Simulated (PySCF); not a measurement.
SMILES [CH2][Se]CC (C3H7Se), doublet at its PBE0/def2-SVP optimised geometry (Å):

```
11

C      1.3308    -1.3673     0.0000
Se    -0.5144    -1.3673     0.0000
C     -0.8138     0.5648     0.0000
C     -0.4461     1.2470     1.3025
H      1.8329    -2.3318     0.0904
H      1.8843    -0.4913    -0.3459
H     -0.2529     0.9750    -0.8539
H     -1.8843     0.6766    -0.2306
H      0.6170     1.0982     1.5440
H     -0.6302     2.3318     1.2336
H     -1.0378     0.8520     2.1418
```

Calculation: unrestricted PBE0/def2-TZVP (PySCF 2.14.0). Cells within 0.4 Å of a nucleus heavier than hydrogen are left out (blank, or x).

Map of the log10 of the electron density (e/bohr³), floored at −4 on the plane z = 0.0 Å:

```
|0000000000000000000000000000000|
|0000000000000000000000000000000|
|0000000000000000000000000000000|
|0000000000000000000000000000000|
|0000000000011111000000000000000|
|0000000000112221100000000000000|
|0000000001222322210000000000000|
|0000000012233333221000000000000|
|0000001123334443321100000000000|
|0000012334445554432100000000000|
|0000123445556655432210000000000|
|0000123456667766543211000000000|
|000013456777xx76543222211000000|
|00001345777xxx76543333322100000|
|000013456777xx76543444433210000|
|0000123456677776544555543210000|
|0000012345667766555666654320000|
|0000012345567776666677654320000|
|0000001345678987767777654321000|
|0000002345679xx8777xx7654321000|
|0000002345679xx8777xx7654320000|
|0000002345678997777787654320000|
|0000001234567776666777754320000|
|0000001234556665555677754320000|
|0000001123445554444566654210000|
|0000000122334443333455443210000|
|0000000011223322222333332100000|
|0000000001112211111222221000000|
|0000000000000000000011100000000|
|0000000000000000000000000000000|
|0000000000000000000000000000000|
```
Scale: ten equal steps from -4.00 (start of '0') to 0.361 (end of '9'), in the order '0123456789'; x runs from -4.50 to 4.50, y from -4.50 (bottom) to 4.50 (top).
